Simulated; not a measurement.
The gradient vanishes at this geometry of [Si(Me)Cl3]+.

```xyz
8

C     -1.1286    -0.2204     0.0396
Si     0.9844     0.1923    -0.0346
Cl     1.5602    -1.0573    -1.4614
Cl     0.9735     2.1195    -0.4976
Cl     1.5212    -0.2702     1.8166
H     -1.0949    -1.2782     0.2944
H     -1.4186     0.4746     0.8256
H     -1.3971     0.0399    -0.9826
```
Charge +1, spin multiplicity 2.

Problem. A frequency calculation with PBE0/def2-TZVP, unrestricted follows. What does it show?

Solution. Minimum. Modes (cm⁻¹): 129, 130, 178, 186, 186, 229, 352, 457, 511, 511, 685, 685, 1117, 1387, 1387, 3060, 3231, 3231. No other multiplicity that converged ends lower. At this point <S²> = 0.75.
